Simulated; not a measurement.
# Stack of 1T-NbSTe under 2H-ZrBr2, upper layer turned by 180° in a perpendicular field

Aim: how the stack of 1T-NbSTe under 2H-ZrBr2, upper layer turned by 180° screens a field along its normal, and what the field does to its bands. A positive field points along +c.

Calculated with an electronic-structure code; plane-wave DFT, r2SCAN-D4, built-in PAW.

Report form: the programs' logs are mostly left out.

### Step 1. Set-up

The cell holds 6 atoms: 1 Te, 1 Nb, 1 S, 2 Br and 1 Zr. Its edges and angles: a = 3.761 Å, b = 3.761 Å, c = 51.215 Å, α = 90.0°, β = 90.0°, γ = 120.0°. Regions: layer 1: 1T-NbSTe, 3 atoms (1 Te, 1 Nb and 1 S); layer 2: 2H-ZrBr2, 3 atoms (2 Br and 1 Zr). Vacuum lies along c.

### Step 2. Relaxing the slab

The starting cell is a guess, so the in-plane lattice and the atoms are relaxed first, with the slab cut off from its images along the normal.

input.yaml

```yaml
crystal:
  lattice:
    - [3.761082, 0.0, 0.0]
    - [-1.880541, 3.2571925577, 0.0]
    - [0.0, 0.0, 51.2154901368]
  atoms:
    - { symbol: Te, position: [0.6666666667, 0.3333333333, 0.4012457939] }
    - { symbol: Nb, position: [0.0, 0.0, 0.4385437388], spin: 1.0 }
    - { symbol: S, position: [0.3333333333, 0.6666666667, 0.465170811] }
    - { symbol: Br, position: [0.0, 0.0, 0.5256993736] }
    - { symbol: Zr, position: [0.3333333333, 0.6666666667, 0.5622267898] }
    - { symbol: Br, position: [0.0, 0.0, 0.5987542061] }
  periodic: [true, true, false]
magnetization:
  spin_polarized: true
kpoints:
  mp_grid: { grid: [12, 12, 1] }
hamiltonian:
  xc: r2scan
  dispersion: d4
scf:
  occupations: { method: fermi_dirac, width: 0.05 }
  convergence: { dr2_threshold: 1.0e-09 }
relax:
  f_tol: 0.004
  max_steps: 90
  cell: {}
output:
  write_potential: true
  write_density: true
  volumetric_format: npy
```

Command:

```bash
$ dft run input.yaml --threads 4 --pin off --max-ram 12288MiB --backend cpu --events-out ev --progress --plain --runs-dir out
```

Wall time 17 min (4 threads of Arm Neoverse V1, shared host); peak memory 2.8 GiB.

Step by step:

```
step  energy less that of the first step (eV)  largest force component (eV/Å)  volume (Å³)
   1                                   0.0000                          0.9596       627.42
   2                                  -0.3809                          1.2261       568.92
   3                                  -0.5437                          0.3755       548.02
   4                                  -0.5575                          0.1323       559.62
   5                                  -0.5629                          0.0940       557.12
   6                                  -0.5671                          0.0799       557.38
   7                                  -0.5677                          0.0221       556.46
   8                                  -0.5677                          0.0011       556.43
  9*                                  -0.5642                          0.0012       556.43
```

Relaxation steps marked * repeat the geometry before them on a plane-wave basis chosen anew for their cell, so energy and pressure can jump there.

The run keeps the 6 symmetry operations that it works with, so distortions that break them were not tested.

| cell as run | before | after | change |
| --- | --- | --- | --- |
| a (Å) | 3.761 | 3.542 | -5.8 % |
| b (Å) | 3.761 | 3.542 | -5.8 % |

The atoms that moved most (Å, along periodic axes as changes of fractional coordinates times the final cell, across vacuum about the mean position):

```
atom     dx     dy      dz  length
 Br4  0.000  0.000   0.076   0.076
 Te1  0.000  0.000  -0.053   0.053
 Nb2  0.000  0.000  -0.032   0.032
 Zr5  0.000  0.000   0.023   0.023
 Br6  0.000  0.000  -0.016   0.016
```

The relaxed structure:

```cif
data_structure
_symmetry_space_group_name_H-M 'P 1'
_symmetry_Int_Tables_number 1
_cell_length_a 3.5419
_cell_length_b 3.5419
_cell_length_c 51.2155
_cell_angle_alpha 90.000
_cell_angle_beta 90.000
_cell_angle_gamma 120.000
_cell_volume 556.43
loop_
_atom_site_label
_atom_site_type_symbol
_atom_site_fract_x
_atom_site_fract_y
_atom_site_fract_z
_atom_site_occupancy
Te1 Te 0.66667 0.33333 0.40022 1
Nb2 Nb 0.00000 0.00000 0.43792 1
S3 S 0.33333 0.66667 0.46520 1
Br4 Br 0.00000 0.00000 0.52718 1
Zr5 Zr 0.33333 0.66667 0.56267 1
Br6 Br 0.00000 0.00000 0.59845 1
```

Numbers from this step:

* energy at zero smearing: -22252.5051 eV
* total moment: 0.4035 μB
* site moments: -0.02071, 0.2510, 0.01510, -4.29e-5, -4.19e-5, 1.80e-5 μB

Site moment by atom:

| atom | site moment (μB) |
| --- | --- |
| Te1 | -0.021 |
| Nb2 | 0.251 |
| S3 | 0.015 |
| Br4 | 0.000 |
| Zr5 | 0.000 |
| Br6 | 0.000 |

The lattice constant a goes from 3.761 to 3.542 Å.

### Step 3. Atoms held, field 0

A sawtooth potential applies the field, turning back in the middle of the vacuum. With the dipole correction the typed value is the field outside the slab. The induced dipole is small, so the SCF threshold is tight.

The cell differs from the one that the last finished run ended in (c 51.215 → 28.152 Å).

input.yaml

```yaml
crystal:
  lattice:
    - [3.541914018, 0.0, 0.0]
    - [-1.770957009, 3.0673875176, 0.0]
    - [0.0, 0.0, 28.1523854705]
  atoms:
    - { symbol: Te, position: [0.6666666667, 0.3333333333, 0.3196887173], spin: -0.02 }
    - { symbol: Nb, position: [0.0, 0.0, 0.3882722129], spin: 0.25 }
    - { symbol: S, position: [0.3333333333, 0.6666666667, 0.4379051339], spin: 0.02 }
    - { symbol: Br, position: [0.0, 0.0, 0.5506597102] }
    - { symbol: Zr, position: [0.3333333333, 0.6666666667, 0.6152302921] }
    - { symbol: Br, position: [0.0, 0.0, 0.6803112827] }
magnetization:
  spin_polarized: true
kpoints:
  mp_grid: { grid: [12, 12, 1] }
  band_path:
    path: [[0, 0, 0], [0.5, 0, 0], [0.33333333, 0.33333333, 0], [0, 0, 0]]
    npoints: 16
hamiltonian:
  xc: r2scan
  dispersion: d4
scf:
  occupations: { method: fermi_dirac, width: 0.05 }
  convergence: { dr2_threshold: 1.0e-10 }
efield:
  axis: 3
  dipole_correction: true
  ramp_position: 0.97
  ramp_width: 0.06
  amplitude: 0
output:
  dos: { projected: true, e_range: [-6, 5] }
  bader: true
  write_potential: true
  write_density: true
  volumetric_format: npy
  elf: true
```

It took 1.7 min on 4 threads; peak memory 1.6 GiB.

This step gave:

* energy at zero smearing: -22252.5064 eV
* work function, upper face: 3.975 eV
* work function, lower face: 4.478 eV
* dipole along the normal: 0.03018 e·Å
* step between the vacuum levels: -0.5027 eV

Running mean over a fixed 2.7 Å (it still follows the layers) of the planar mean; the ramp of the sawtooth is left out. Table of electron's electrostatic potential energy less the Fermi level by z:

| z (Å) | electron's electrostatic potential energy less the Fermi level (eV) |
| --- | --- |
| 3.5 | 4.48 |
| 4.0 | 4.48 |
| 4.5 | 4.48 |
| 5.0 | 4.47 |
| 5.5 | 4.46 |
| 6.0 | 4.40 |
| 6.5 | 4.13 |
| 7.0 | 3.12 |
| 7.5 | 1.89 |
| 8.0 | 0.939 |
| 8.5 | -0.624 |
| 9.0 | -2.30 |
| 9.5 | -4.92 |
| 10.0 | -7.06 |
| 10.5 | -8.55 |
| 11.0 | -9.30 |
| 11.5 | -9.30 |
| 12.0 | -7.41 |
| 12.5 | -3.86 |
| 13.0 | -1.06 |
| 13.5 | 0.462 |
| 14.0 | 0.125 |
| 14.5 | -1.69 |
| 15.0 | -3.47 |
| 15.5 | -5.44 |
| 16.0 | -8.47 |
| 16.5 | -10.2 |
| 17.0 | -9.17 |
| 17.5 | -8.81 |
| 18.0 | -10.1 |
| 18.5 | -9.33 |
| 19.0 | -6.41 |
| 19.5 | -4.18 |
| 20.0 | -2.55 |
| 20.5 | 0.113 |
| 21.0 | 2.72 |
| 21.5 | 3.74 |
| 22.0 | 3.93 |
| 22.5 | 3.97 |
| 23.0 | 3.97 |
| 23.5 | 3.97 |
| 24.0 | 3.98 |
| 24.5 | 3.98 |
| 25.0 | 3.98 |

The density of states has structure finer than the step of the table below, so its rows give means over 0.25 eV, whole bins alone (the curve runs from -6 to 1.91 eV). Peaks (eV: height): total -5.670: 9.90, -4.920: 10.3, -4.700: 11.0, -4.540: 10.5, -3.930: 14.6, -3.790: 9.62, -3.680: 11.5; up -5.670: 5.13, -4.950: 5.10, -4.700: 5.69, -3.930: 10.5, -3.790: 7.59, 0.970: 4.37, 1.390: 4.70; down -4.920: 6.26, -4.650: 5.85, -4.540: 6.99, -3.990: 5.61, -3.850: 6.77, -3.680: 6.59, -3.600: 6.69.

Density of states against energy, zero at the Fermi level; means over each step; values in states/eV a cell:

| energy (eV) | total | up | down |
| --- | --- | --- | --- |
| -5.75 | 6.05 | 3.03 | 3.02 |
| -5.50 | 4.71 | 2.60 | 2.11 |
| -5.25 | 4.95 | 2.24 | 2.71 |
| -5.00 | 6.23 | 3.15 | 3.08 |
| -4.75 | 8.30 | 4.01 | 4.29 |
| -4.50 | 6.88 | 3.34 | 3.54 |
| -4.25 | 5.55 | 2.75 | 2.80 |
| -4.00 | 9.19 | 5.08 | 4.11 |
| -3.75 | 8.98 | 4.45 | 4.54 |
| -3.50 | 2.97 | 1.01 | 1.96 |
| -3.25 | 0.954 | 0.451 | 0.503 |
| -3.00 | 1.15 | 0.612 | 0.542 |
| -2.75 | 3.30 | 1.71 | 1.58 |
| -2.50 | 3.22 | 1.56 | 1.66 |
| -2.25 | 2.22 | 1.09 | 1.12 |
| -2.00 | 1.51 | 0.745 | 0.761 |
| -1.75 | 1.30 | 0.664 | 0.633 |
| -1.50 | 1.31 | 0.663 | 0.646 |
| -1.25 | 1.30 | 0.641 | 0.662 |
| -1.00 | 1.33 | 0.703 | 0.625 |
| -0.75 | 3.54 | 1.86 | 1.68 |
| -0.50 | 4.34 | 2.42 | 1.92 |
| -0.25 | 2.78 | 1.60 | 1.18 |
| 0.00 | 2.34 | 1.21 | 1.13 |
| 0.25 | 1.72 | 0.393 | 1.32 |
| 0.50 | 0.823 | 0.148 | 0.675 |
| 0.75 | 0.847 | 0.582 | 0.265 |
| 1.00 | 3.09 | 2.50 | 0.593 |
| 1.25 | 4.39 | 1.84 | 2.55 |
| 1.50 | 5.44 | 3.00 | 2.44 |
| 1.75 | 5.09 | 2.53 | 2.56 |

Projected DOS per atom over height of the atomic layer and energy from the Fermi level. Layers: Te Nb S Br Zr Br from below.

Ten even steps from '0' (0.00 states/eV) to '9' (2.81 states/eV), each cell a mean:
```
180050
280040
261000
010000
040000
051010
030070
010070
110000
210000
210000
412000
713000
211000
101000
269301
246716
222716
434717
223314
123315
111626
```
Columns: height of the atomic layer (Å) from 9 to 19.2 (not evenly spaced); rows upwards: energy from the Fermi level (eV) from -5.96 to 1.87.

Projected DOS per atom, spin up over height of the atomic layer and energy from the Fermi level. Layers: Te Nb S Br Zr Br from below.

Ten even steps from '0' (0.00 states/eV) to '9' (1.28 states/eV), each cell a mean:
```
190050
291050
491000
000000
010000
161010
041080
020080
120000
220000
210000
412000
823000
311000
111000
269402
357817
222717
434827
224415
223315
111626
```
Columns: height of the atomic layer (Å) from 9 to 19.2 (not evenly spaced); rows upwards: energy from the Fermi level (eV) from -5.96 to 1.87.

Projected DOS per atom, spin down over height of the atomic layer and energy from the Fermi level. Layers: Te Nb S Br Zr Br from below.

Values in states/eV, 22 rows by 6 columns, each cell a mean:
```
0.23 1.24 0.10 0.07 0.71 0.08
0.33 1.04 0.14 0.08 0.65 0.09
0.23 0.48 0.12 0.01 0.10 0.01
0.07 0.20 0.04 0.00 0.00 0.00
0.16 0.90 0.17 0.00 0.01 0.00
0.10 0.58 0.14 0.01 0.25 0.01
0.07 0.34 0.09 0.06 1.04 0.06
0.09 0.15 0.03 0.06 1.11 0.06
0.26 0.21 0.06 0.00 0.00 0.00
0.34 0.20 0.09 0.00 0.00 0.00
0.36 0.16 0.11 0.00 0.00 0.00
0.64 0.16 0.32 0.00 0.00 0.00
1.05 0.27 0.47 0.00 0.00 0.00
0.33 0.15 0.18 0.00 0.00 0.00
0.18 0.14 0.29 0.01 0.00 0.00
0.41 0.95 1.54 0.54 0.12 0.27
0.39 0.53 0.79 1.02 0.19 0.95
0.30 0.28 0.39 1.00 0.21 0.93
0.73 0.48 0.69 1.03 0.27 1.03
0.23 0.27 0.48 0.53 0.17 0.63
0.27 0.29 0.40 0.53 0.20 0.75
0.17 0.17 0.19 0.86 0.30 0.85
```
Columns: height of the atomic layer (Å) from 9 to 19.2 (not evenly spaced); rows upwards: energy from the Fermi level (eV) from -5.96 to 1.87.

Deep bands are left out, so band numbers here count from the lowest band kept and differ from the log's. The electronic bands at the labelled points (eV, zero at the Fermi level; # counts the bands kept):

```csv
point,up #11,up #12,up #13,up #14,down #11,down #12,down #13,down #14
Γ,-0.40,-0.28,-0.28,0.40,-0.37,0.15,0.15,0.55
halfway,-2.15,-1.17,-0.70,-0.50,-2.11,-1.02,-0.68,-0.14
M,-2.70,-1.17,-1.05,-0.86,-2.67,-1.15,-0.96,-0.60
halfway,-2.89,-2.70,-0.45,-0.02,-2.83,-2.65,-0.44,0.29
K,-3.45,-3.10,0.12,0.88,-3.42,-3.05,0.13,1.19
halfway,-2.37,-1.90,-0.60,-0.11,-2.29,-1.82,-0.60,0.26
Γ,-0.40,-0.28,-0.28,0.40,-0.37,0.15,0.15,0.55
```

Spin density in the ca plane at fractional y = 1.000, with atoms of Nb and Br within 0.2 Å of it.

Ten even steps from '0' (-0.46 × 1e-2 e/Å³) to '9' (8.83 × 1e-2 e/Å³), each cell a mean:
```
00000000000000001477767421000000000000000000
00000000000000001235753210000000000000000000
00000000000000000112321100000000000000000000
00000000000000000001110000000000000000000000
00000000000000000001110000000000000000000000
00000000000000000011211000000000000000000000
00000000000000000123532110000000000000000000
00000000000000001356765310000000000000000000
00000000000000002598768421000000000000000000
```
Columns run along c (16.0 Å, from fractional 0.13 to 0.70 of the cell), rows up along a (3.5 Å). Atoms in or near the plane, at fractional coordinates: Nb at (0.39, 0.00), Br at (0.55, 0.00), Br at (0.68, 0.00).

Electrostatic potential energy in the ca plane at fractional y = 1.000, with atoms of Nb and Br within 0.2 Å of it. With pseudopotentials it is smooth inside the atoms' cores, unlike the true potential.

Ten even steps from '0' (-72 eV) to '9' (7 eV), each cell a mean:
```
99997300158999999720038999972003899999999999
99998643579999999964479999986447999999999999
98999888899999999998899888999899999999999999
88889999999999999999999888899999999999999999
87789999999999999999999878899999999999999999
98889998999999999999999888899999999999999999
99999866789999999987789999998778999999999999
99998511368999999841158999984114899999999999
99997300058999999610027999971002799999999999
```
Columns run along c (16.0 Å, from fractional 0.30 to 0.87 of the cell; values clipped at the 3rd and 97th percentile), rows up along a (3.5 Å). Atoms in or near the plane, at fractional coordinates: Nb at (0.39, 0.00), Br at (0.55, 0.00), Br at (0.68, 0.00).

Valence density in the ca plane at fractional y = 1.000, with atoms of Nb and Br within 0.2 Å of it. It is the smooth field of the valence electrons, not physical close to the nuclei.

Ten steps, logarithmic in the rise over the least value, from '0' (0.0 e/Å³) to '9' (4.9 e/Å³), each cell a mean:
```
00000000000011223479997421101356656642235665
00000000000112333457875432111246666533234666
00000000000123444444444443211124454333333455
00000000000134454433334444311012232234433232
00000000001234554433334444311011222235542222
00000000000123444433334443211112333334433333
00000000000123344446664432211235665433334566
00000000000012233479996422101356666542235666
00000000000011223589998421101356546643245654
```
Columns run along c (16.0 Å, from fractional 0.13 to 0.70 of the cell), rows up along a (3.5 Å). Atoms in or near the plane, at fractional coordinates: Nb at (0.39, 0.00), Br at (0.55, 0.00), Br at (0.68, 0.00).

The work function of the upper face is 3.98 eV.

### Step 4. Atoms held, field 0.05 V/Å

input.yaml, as its differences from that of step 3:

```diff
@@ -30,6 +30,4 @@
   ramp_width: 0.06
-  amplitude: 0
+  amplitude: 0.05
 output:
-  dos: { projected: true, e_range: [-6, 5] }
-  bader: true
   write_potential: true
@@ -37,2 +35 @@
   volumetric_format: npy
-  elf: true
```

It took 89 s on 4 threads; peak memory 1.6 GiB; 5.9 min of CPU time.

The dipole is 0.0667 e·Å, 0.0366 e·Å from its value without field.

### Step 5. Atoms held, field -0.05 V/Å

input.yaml, as its differences from that of step 4:

```diff
@@ -30,3 +30,3 @@
   ramp_width: 0.06
-  amplitude: 0.05
+  amplitude: -0.05
 output:
```

Wall time 87 s (4 threads); peak memory 1.6 GiB; 5.7 min of CPU time.

The dipole is -0.00637 e·Å, -0.0366 e·Å from its value without field.

### Step 6. Single point, field 0.1 V/Å

input.yaml, as its differences from that of step 5:

```diff
@@ -28,5 +28,5 @@
   dipole_correction: true
-  ramp_position: 0.97
-  ramp_width: 0.06
-  amplitude: -0.05
+  ramp_position: 0.9609
+  ramp_width: 0.0718
+  amplitude: 0.1
 output:
```

The job ended after 90 s (4 threads; peak memory 1.6 GiB).

The dipole is 0.103 e·Å, 0.0732 e·Å from its value without field.

### Step 7. Atoms held, field 0.2 V/Å

input.yaml, as its differences from that of step 6:

```diff
@@ -30,3 +30,3 @@
   ramp_width: 0.0718
-  amplitude: 0.1
+  amplitude: 0.2
 output:
```

It took 94 s on 4 threads; peak memory 1.6 GiB; 6.2 min of CPU time.

The dipole is 0.177 e·Å, 0.146 e·Å from its value without field.

### Step 8. Atoms held, field 0.3 V/Å

input.yaml, as its differences from that of step 7:

```diff
@@ -28,6 +28,8 @@
   dipole_correction: true
-  ramp_position: 0.9609
-  ramp_width: 0.0718
-  amplitude: 0.2
+  ramp_position: 0.9584
+  ramp_width: 0.0769
+  amplitude: 0.3
 output:
+  dos: { projected: true, e_range: [-6, 5] }
+  bader: true
   write_potential: true
@@ -35 +37,2 @@
   volumetric_format: npy
+  elf: true
```

It took 1.7 min on 4 threads; peak memory 1.6 GiB; 6.9 min of CPU time.

The dipole is 0.250 e·Å, 0.220 e·Å from its value without field.

### Step 9. Response, atoms held

This step: plane-wave DFT, r2SCAN-D4, built-in PAW; response to a field along the normal, atoms held.

The dipoles give the slope, and the difference of two potentials shows where the field is screened.

This step gave:

| Item | Value |
| --- | --- |
| equivalent conductor thickness p/(ε₀AE) | 12.18 Å |
| distance between the outer atoms | 10.15 Å |

Dipole of the cell against applied field:

```
applied field (V/Å)  dipole of the cell (e·Å)
             -0.050                  -0.00637
              0.000                    0.0302
              0.050                    0.0667
              0.100                     0.103
              0.200                     0.177
              0.300                     0.250
```

The total moment by applied field:

```csv
applied field (V/Å),total moment (μB)
-0.050,0.400
0.000,0.404
0.050,0.407
0.100,0.410
0.200,0.415
0.300,0.420
```

[end of part 1 of 2]

[Logs are printed without paths, hosts, clocks, repeated set-up lines and the standing remarks that a program may print on its own settings, such as how far it seeks lower states.]

[Hosts, paths, dates, database ids (printed as entryN), source tags and the programs' standing remarks are cut or masked in the printed files.]

[Maps of the electrostatic potential energy from the program leave out the sawtooth potential of an applied field or a dipole correction, so their vacuum need not be flat; planar profiles and work functions include it.]

[The density of states shown here was stored with 400 of the rows of the run's finer table, so its peaks can read low, often by over a quarter, or be missed, and its means over a window can be off by a tenth or more.]
